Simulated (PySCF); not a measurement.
Gas-phase reaction: 2 SnH₄ + 2 SnF₃ = 3 SnH₂F₂ + SnH₂

Energies from PySCF, thermal terms from the rigid-rotor harmonic-oscillator model, ideal gas at 1 bar. † marks an energy on the PBE0/def2-TZVP geometry and frequencies; other levels use their own. MP2 and CCSD(T) freeze the core. Open shells (unrestricted): SnF₃ (multiplicity 2); the rest are closed-shell singlets. Sn: scalar-relativistic def2 core potential, no spin-orbit coupling. SnF₃, SnH₂F₂, SnH₂: computed as isolated molecules; such fragments, hydroxides, amides, oligomers or adducts are transient or little studied in the gas. MP2 isn't extrapolated to the basis-set limit; its ΔH°(298 K) is -97.9 kJ in def2-SVP and -112.1 kJ in def2-TZVPP. CCSD(T) isn't extrapolated to the basis-set limit; its ΔH°(298 K) is -112.6 kJ in def2-SVP and -111.4 kJ in def2-TZVPP. The harmonic model lacks anharmonicity and excited electronic states, which grow with temperature; levels with a mode under 35 cm⁻¹ are left out.

ΔH° and ΔS° at 298 K: CCSD(T)/def2-TZVPP† -111 kJ, 17 J/K; HF/def2-TZVP† -83 kJ, 17 J/K; M06-2X/def2-TZVP† -105 kJ, 17 J/K; MP2/def2-SVP† -98 kJ, 17 J/K; PBE/def2-SVP -62 kJ, 12 J/K; PBE/def2-TZVP† -70 kJ, 17 J/K.

Question: With the heat capacities included, give log10 K (1 bar) at 500, 600, 800, 1200, 1800 K from CCSD(T)/def2-TZVPP†, HF/def2-TZVP†, M06-2X/def2-TZVP†, MP2/def2-SVP†, PBE/def2-SVP, PBE/def2-TZVP†.

Answer: 
```tsv
T (K)	CCSD(T)/def2-TZVPP†	HF/def2-TZVP†	M06-2X/def2-TZVP†	MP2/def2-SVP†	PBE/def2-SVP	PBE/def2-TZVP†
500	12.5	9.5	11.9	11.1	7.1	8.2
600	10.6	8.1	10.1	9.4	6.1	7.0
800	8.2	6.3	7.8	7.3	4.7	5.5
1200	5.8	4.5	5.5	5.2	3.4	4.0
1800	4.2	3.4	4.0	3.8	2.5	3.0
```
